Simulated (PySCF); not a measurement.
Gas-phase reaction: H3SiCCH + 3 C3H6 (cyclic) → (CH3)3SiH + 4 C2H3 (vinyl)

Computed with PySCF (xtb for GFN2) and rigid-rotor harmonic-oscillator thermochemistry at 1 bar. † marks an energy on the PBE0/def2-TZVP geometry and frequencies; other levels use their own. 6-31G* has spherical d functions here. Open shells (unrestricted): C2H3 (vinyl) (multiplicity 2); the rest are closed-shell singlets. GFN2 has no spin-polarisation term. B3LYP is the form with VWN-RPA correlation.

| level | ΔH°(298 K), kJ |
|---|---|
| B3LYP/6-31G* | … |
| B3LYP/def2-TZVP† | 583 |
| BLYP/def2-TZVP† | … |
| GFN2-xTB | … |
| M06-2X/def2-TZVP† | 678 |
| PBE/def2-SVP | … |
| PBE0/def2-SVP† | 681 |
| LDA/def2-TZVP† | 781 |
| ωB97M-V/def2-TZVP† | 657 |
| ωB97X-V/def2-TZVP† | 679 |

**Question.** Fill in the missing entries.

**Answer.** 
- B3LYP/6-31G*, ΔH°(298 K), kJ: 632
- BLYP/def2-TZVP†, ΔH°(298 K), kJ: 551
- GFN2-xTB, ΔH°(298 K), kJ: 1083
- PBE/def2-SVP, ΔH°(298 K), kJ: 675
